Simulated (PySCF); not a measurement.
A structure optimised at PBE-D3(BJ)/def2-SVP, used in a PySCF frequency run:

```
C
N 1 1.2881
C 2 1.4457 1 118.26
H 3 1.1067 2 110.04 1 180.00
H 3 1.1148 4 108.12 2 122.65
H 3 1.1148 4 108.12 5 114.69
C 1 1.4526 2 116.71 3 180.00
N 7 1.1733 2 152.74 1 180.00
C 1 1.5139 2 126.74 3 0.00
H 9 1.1045 1 112.15 2 180.00
H 9 1.1105 10 108.72 1 122.01
H 9 1.1105 10 108.72 11 115.98
```

Task: Write its SMILES, formula and point group.

Result: C/N=C(\C)C#N, C4H6N2, Cs

Task: What are its rotational constants (standard atomic weights)?

Result: 7.6973, 2.3594, 1.8482 GHz
